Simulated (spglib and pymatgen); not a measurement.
Space group I-42m (No. 121); a = b = 7.0077 Å, c = 12.9771 Å, α = β = γ = 90.00°

```csv
atom,site,symmetry,x,y,z
K,2b,-42m,0.0000,0.0000,0.5000
K,4d,-4..,0.0000,0.5000,0.2500
V,2a,-42m,0.0000,0.0000,0.0000
Se,8i,..m,0.3103,0.3103,0.4005
```

Problem. Describe the stacking of atomic layers parallel to (101) and the surface mesh of an ideal cut.

Solution. Surface mesh 7.008 Å × 8.164 Å, angle 115.4°, area 51.68 Å². The stacking repeats (up to a lateral shift) every 6.166 Å. Layers (atoms within 0.1 Å grouped), per mesh:

| layer | height (Å) | atoms | formal charge | gap to next (Å) |
|---|---|---|---|---|
| 1 | 0.00 | K | +1 | 1.30 |
| 2 | 1.30 | Se | -2 | 0.24 |
| 3 | 1.54 | K | +1 | 0.99 |
| 4 | 2.53 | Se | -2 | 0.56 |
| 5 | 3.08 | V | +5 | 0.56 |
| 6 | 3.64 | Se | -2 | 0.99 |
| 7 | 4.62 | K | +1 | 0.24 |
| 8 | 4.87 | Se | -2 | 1.30 |

With formal charges K +1, V +5, Se -2: every repeat unit of whole layers carries a dipole, Tasker type III (polar); the ideal cut needs charge compensation.

Coordinates from mp-1147776 of the Materials Project (computed, not measured). Worked out with spglib and pymatgen to 0.01 Å.
